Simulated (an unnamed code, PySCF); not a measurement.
Reaction (SMILES): C[Si](N)(N)N → C[Si]([NH])(N)N + H atom (the H-N bond at the site shown breaks; other sites are not compared here)
Structures are relaxed separately at B3LYP-D3(BJ)/def2-TZVP in the unnamed code, one conformer each, not searched for the lowest.
Geometry of the first species:
```xyz
14

Si    -0.0256     0.0040     0.0062
C      1.7285    -0.4524    -0.4638
N     -0.3742    -0.9184     1.4226
N     -0.9506    -0.1876    -1.4382
N     -0.3696     1.6165     0.4874
H      2.0719     0.1462    -1.3094
H      2.4105    -0.2831     0.3714
H      1.8104    -1.5053    -0.7493
H     -1.2672    -0.8307     1.8825
H     -0.0002    -1.8475     1.5325
H     -1.9374     0.0191    -1.4442
H     -0.7306    -0.9215    -2.0926
H     -0.0948     1.9508     1.3963
H     -0.4151     2.3569    -0.1931
```

Wanted: bond dissociation energy (electronic energy difference), in eV. Valence correlation only, unless marked. Open shells are spin-unrestricted. No spin-orbit coupling. No relativistic terms. CBS(X,Y): correlation extrapolated as X^-3; Hartree-Fock from the larger set. [CCSD(T)-MP2]/basis is that difference in the basis named.

```csv
level,program,bond dissociation energy (eV)
revPBE-D4/def2-TZVPD,unnamed code + dftd4,(withheld)
PBE0/def2-TZVP,unnamed code,4.93
PBE0/def2-QZVPP,unnamed code,4.96
TPSSh/def2-TZVPD,PySCF,4.92
wB97X-V/def2-TZVPD,unnamed code,(withheld)
CCSD/6-31G,unnamed code,(withheld)
"RI-MP2/CBS(cc-pV(T+d)Z,cc-pV(Q+d)Z)+[CCSD(T)-MP2]/cc-pV(T+d)Z",unnamed code,5.20
```

Question: Complete the blanks.

Answer: 
- revPBE-D4/def2-TZVPD, bond dissociation energy (eV): 4.86
- wB97X-V/def2-TZVPD, bond dissociation energy (eV): 5.05
- CCSD/6-31G, bond dissociation energy (eV): 4.70
